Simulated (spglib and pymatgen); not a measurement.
```cif
data_Co2S2Sb2
_chemical_formula_sum 'Co2 Sb2 S2'
_space_group_name_H-M_alt 'Pmn21'
_space_group_IT_number 31
_space_group_name_Hall 'P 2ac -2'
_cell_length_a 3.62360
_cell_length_b 4.83795
_cell_length_c 5.81322
_cell_angle_alpha 90.000
_cell_angle_beta 90.000
_cell_angle_gamma 90.000
loop_
_space_group_symop_operation_xyz
  'x, y, z'
  '-x+1/2, -y, z+1/2'
  '-x, y, z'
  'x+1/2, -y, z+1/2'
loop_
_atom_site_label
_atom_site_type_symbol
_atom_site_symmetry_multiplicity
_atom_site_Wyckoff_symbol
_atom_site_fract_x
_atom_site_fract_y
_atom_site_fract_z
_atom_site_occupancy
Co1 Co 2 a 0.00000 0.28028 0.99965 1
Sb1 Sb 2 a 0.00000 0.03574 0.37301 1
S1 S 2 a 0.00000 0.45691 0.63505 1
```

**Question.** Decompose the zone-centre vibrations into irreducible representations and say which are IR or Raman active.

**Answer.** Point group mm2, 6 atoms in the primitive cell, 18 modes. Γ = 6A1 + 3A2 + 3B1 + 6B2. Acoustic: A1 + B1 + B2. IR active: 5A1 + 2B1 + 5B2. Raman active: 5A1 + 3A2 + 2B1 + 5B2. Silent: none. (Labels as in phonopy's character tables, standard setting.)…

Structure: Materials Project mp-4962, relaxed with DFT. By spglib and pymatgen, symprec 0.01 Å.
